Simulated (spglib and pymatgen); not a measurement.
**Na₄Mo(NO)₂ in P-1**

Space group P-1 (No. 2); a = 5.917 Å, b = 5.951 Å, c = 8.985 Å, α = 82.81°, β = 71.52°, γ = 68.88°

```csv
atom,site,symmetry,x,y,z
Na,2i,1,0.7595,0.2385,0.0149
Na,2i,1,0.0565,0.7577,0.4025
Na,2i,1,0.5209,0.2601,0.4427
Na,2i,1,0.3872,0.2765,0.8163
Mo,2i,1,0.1583,0.2802,0.2378
N,2i,1,0.2953,0.0377,0.3623
N,2i,1,0.1567,0.5433,0.6459
O,2i,1,0.3598,0.4844,0.1857
O,2i,1,0.1503,0.1563,0.0548
```

### Question
Decompose the zone-centre vibrations into irreducible representations and say which are IR or Raman active.

### Answer
Point group -1, 18 atoms in the primitive cell, 54 modes. Γ = 27Ag + 27Au. Acoustic: 3Au. IR active: 24Au. Raman active: 27Ag. Silent: none. (Labels as in phonopy's character tables, standard setting.)

### Question
Which tensor components does the point group allow?

### Answer
```
Quantity                                                                                                                                            Result
------------------------  --------------------------------------------------------------------------------------------------------------------------------
Point group                                                                                                                                             -1
Centre of inversion                                                                                                                                    yes
Chiral (Sohncke) group                                                                                                                                  no
Spontaneous polarisation                                                                                                                         forbidden
Dielectric tensor                                                                                     6 independent; non-zero ε11, ε22, ε33, ε23, ε13, ε12
Piezoelectric tensor                                                                                                                              all zero
Elastic tensor            21 independent; non-zero C11, C12, C13, C14, C15, C16, C22, C23, C24, C25, C26, C33, C34, C35, C36, C44, C45, C46, C55, C56, C66
```

(Cartesian frame: a along x, b in the xy plane; Voigt indices.)

Coordinates from mp-18772 of the Materials Project (computed, not measured). Analysis: spglib and pymatgen, 0.01 Å.
